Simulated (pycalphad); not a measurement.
An equivalent pycalphad script:

```python
from pycalphad import Database, equilibrium, calculate, variables as v
import numpy as np
db = Database('COST507.tdb')
comps = ['MG', 'CU', 'ZN', 'VA']
phases = ['BCC_B2', 'CUMG2', 'CUZN_GAMMA', 'FCC_A1', 'HCP_A3', 'HCP_ZN', 'LAVES_C14', 'LAVES_C15', 'LAVES_C36', 'LIQUID', 'MG2ZN11', 'MG2ZN3', 'MG7ZN3', 'MGZN', 'MGZN2']
eq = equilibrium(db, comps, phases, {v.X('CU'): 0.0156, v.X('ZN'): 0.0048, v.T: np.arange(1050, 349, -20), v.P: 101325, v.N: 1}, output=['HM', 'SM'])
```

All values are pycalphad results on the COST 507 light-alloy database (1999) (1 atm), not direct measurements. These are 1990s assessments: newer ones move some temperatures and phases. Amounts are mole fractions of atoms. Kinetics are ignored, which matters at the lower temperatures.

Results at three of the temperatures:

```
T = 1050.00 K, P = 101325 Pa, N = 1 mol of atoms
G = -52331 J/mol, H = 30079 J/mol, S = 78.49 J/(mol K)  (SER reference)
chemical potentials (J/mol): Mg -51136, Cu -106536, Zn -120022
phase             fraction      x(Mg)      x(Cu)      x(Zn)
LIQUID              1.0000     0.9796     0.0156     0.0048
```

```
T = 910.00 K, P = 101325 Pa, N = 1 mol of atoms
G = -41678 J/mol, H = 25282 J/mol, S = 73.58 J/(mol K)  (SER reference)
chemical potentials (J/mol): Mg -40576, Cu -91958, Zn -103199
phase             fraction      x(Mg)      x(Cu)      x(Zn)
LIQUID              1.0000     0.9796     0.0156     0.0048
```

```
T = 790.00 K, P = 101325 Pa, N = 1 mol of atoms
G = -33880 J/mol, H = 14231 J/mol, S = 60.90 J/(mol K)  (SER reference)
chemical potentials (J/mol): Mg -33179, Cu -64280, Zn -78049
phase             fraction      x(Mg)      x(Cu)      x(Zn)
HCP_A3              0.8706     0.9980   0.000379     0.0016
LIQUID              0.1294     0.8559     0.1180     0.0261
```

Changes of the phase set, refined by bisection:

```csv
T (°C),phases above,phases below
633.0,LIQUID,HCP_A3 + LIQUID
469.7,HCP_A3 + LIQUID,CUMG2 + HCP_A3 + LIQUID
440.7,CUMG2 + HCP_A3 + LIQUID,CUMG2 + HCP_A3
438.3,CUMG2 + HCP_A3,CUMG2 + HCP_A3 + LAVES_C15
```

Database names, with the compositions (at.%) that they take in these runs: CUMG2: Mg 67 Cu 33; LAVES_C15: Zn 32-36 Mg 33 Cu 30-34. HCP_A3 is hcp.
